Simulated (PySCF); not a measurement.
Gas-phase reaction: SiI4 + 2 F → 2 I2 + SiF2

Energies from PySCF, thermal terms from the rigid-rotor harmonic-oscillator model, ideal gas at 1 bar. † marks an energy on the PBE0/def2-TZVP geometry and frequencies; other levels use their own. MP2 freezes the core. Open shells (unrestricted): F (multiplicity 2); the rest are closed-shell singlets. Spin-orbit splitting is ignored; it lowers the true energy and changes the entropy of F. B3LYP is the form with VWN-RPA correlation. I: scalar-relativistic def2 core potential, no spin-orbit coupling. MP2 isn't extrapolated to the basis-set limit.

```tsv
level	ΔH°(298 K), kJ
B3LYP/def2-TZVP†	…
MP2/def2-TZVPP†	-493
PBE/def2-SVP	-540
PBE0/def2-QZVP†	…
PBE0/def2-SVP†	…
PBE0/def2-TZVP	-493
```

Question: Complete the blanks.

Answer: 
- B3LYP/def2-TZVP†, ΔH°(298 K), kJ: -569
- PBE0/def2-QZVP†, ΔH°(298 K), kJ: -507
- PBE0/def2-SVP†, ΔH°(298 K), kJ: -458
